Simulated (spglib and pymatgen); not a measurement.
Simulated powder pattern, Cu Kα1, λ = 1.54056 Å (kinematic, ideal powder, no thermal factors, no anomalous dispersion; the 14 strongest lines at most, above 1 %, up to 2θ = 90°):

| 2θ (°) | I/Imax (%) |
|---|---|
| 14.96 | 12 |
| 21.22 | 56 |
| 26.06 | 53 |
| 30.18 | 100 |
| 37.19 | 26 |
| 43.21 | 72 |
| 48.62 | 13 |
| 51.15 | 23 |
| 53.61 | 25 |
| 58.29 | 14 |
| 62.76 | 11 |
| 69.14 | 8.8 |
| 71.20 | 31 |
| 79.24 | 23 |

### Question
Pick the candidate that matches the pattern.
A. Cs2InSbBr6, Fm-3m (No. 225), a = b = c = 11.8349 Å, α = β = γ = 90.00°
B. Cs2KSbBr6, Fm-3m (No. 225), a = b = c = 11.9756 Å, α = β = γ = 90.00°
C. Cs2NaSbBr6, Fm-3m (No. 225), a = b = c = 11.5534 Å, α = β = γ = 90.00°
D. Cs2InHgBr6, Fm-3m (No. 225), a = b = c = 11.4396 Å, α = β = γ = 90.00°

### Answer
A, Cs2InSbBr6, Fm-3m (No. 225), a = b = c = 11.8349 Å, α = β = γ = 90.00°

Other candidates: Cs2NaSbBr6, DFT-relaxed, Materials Project mp-1112142; Cs2KSbBr6, DFT-relaxed, Materials Project mp-1112853; Cs2InHgBr6, DFT-relaxed, Materials Project mp-1113300.

Structure: Materials Project mp-1113094, relaxed with DFT. Worked out with spglib and pymatgen to 0.01 Å.
